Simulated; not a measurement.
Diatomics of Al, each in the spin that came lowest. The runs lack spin–orbit coupling (and relativity up to Kr), hold singlets restricted and are fitted on seven bond lengths.

Comparison levels: CCSD(T)/CBS(aug-cc-pV(Q+d)Z, aug-cc-pV(5+d)Z) for AlH (2S+1 = 1); CCSD(T)/CBS(aug-cc-pV(T+d)Z, aug-cc-pV(Q+d)Z) for AlCl (2S+1 = 1), AlS (2S+1 = 2); CCSD(T)/def2-QZVPP for BeAl (2S+1 = 2). Inner cores are frozen. CBS: X⁻³ on the correlation energy. It has limits of its own.

Codes: the unnamed code. Each number belongs to the level named with it.

| system | CCSD(T)/aug-cc-pV(T+d)Z | wB97M-V/def2-TZVPP | CCSD(T)/def2-TZVPP | CCSD/aug-cc-pV(T+d)Z | comparison level |
|---|---|---|---|---|---|
| BeAl (2S+1 = 2) | 381 | 328 | 370 | 345 | (withheld) |
| AlCl (2S+1 = 1) | 474 | 467 | 484 | 476 | (withheld) |
| AlH (2S+1 = 1) | 1665 | 1650 | 1683 | 1672 | 1688 |
| AlS (2S+1 = 2) | 609 | 603 | 615 | 596 | 629 |

Problem. Values are the harmonic frequency ω_e in cm⁻¹. Some entries are withheld; supply them.

Solution. 
- BeAl (2S+1 = 2), comparison level: 387
- AlCl (2S+1 = 1), comparison level: 482

Coupled-cluster runs raised doubts (unstable or contaminated determinant, T1, other roots) for AlH (2S+1 = 1).
